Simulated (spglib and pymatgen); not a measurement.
```yaml
crystal:
  lattice:
    - [5.18428, 0.00000, 0.00000]
    - [0.00000, 5.15595, 0.00000]
    - [-0.89897, 0.00000, 5.17202]
  atoms:
    - { symbol: Sc, position: [0.69219, 0.47249, 0.28775] }
    - { symbol: Sc, position: [0.30781, 0.52751, 0.71225] }
    - { symbol: Sc, position: [0.30781, 0.97249, 0.21225] }
    - { symbol: Sc, position: [0.69219, 0.02751, 0.78775] }
    - { symbol: O, position: [0.54410, 0.74629, 0.01216] }
    - { symbol: O, position: [0.45590, 0.25371, 0.98784] }
    - { symbol: O, position: [0.45590, 0.24629, 0.48784] }
    - { symbol: O, position: [0.54410, 0.75371, 0.51216] }
    - { symbol: F, position: [0.94311, 0.32531, 0.65783] }
    - { symbol: F, position: [0.05689, 0.67469, 0.34217] }
    - { symbol: F, position: [0.05689, 0.82531, 0.84217] }
    - { symbol: F, position: [0.94311, 0.17469, 0.15783] }
```

Convert this structure to an XYZ file.


```xyz
12
Lattice="5.1843 0.0000 0.0000 0.0000 5.1559 0.0000 -0.8990 0.0000 5.1720" Properties=species:S:1:pos:R:3 pbc="T T T"
Sc     3.3298     2.4361     1.4882
Sc     0.9555     2.7198     3.6838
Sc     1.4050     5.0141     1.0978
Sc     2.8803     0.1418     4.0743
O      2.8098     3.8478     0.0629
O      1.4755     1.3081     5.1091
O      1.9250     1.2699     2.5231
O      2.3604     3.8861     2.6489
F      4.2980     1.6773     3.4023
F     -0.0127     3.4787     1.7697
F     -0.4622     4.2553     4.3557
F      4.7475     0.9007     0.8163
```

The structure is the DFT-relaxed one (GGA, GGA+U or r2SCAN) of Materials Project entry mp-4661. (spglib and pymatgen; tolerance 0.01 Å.)
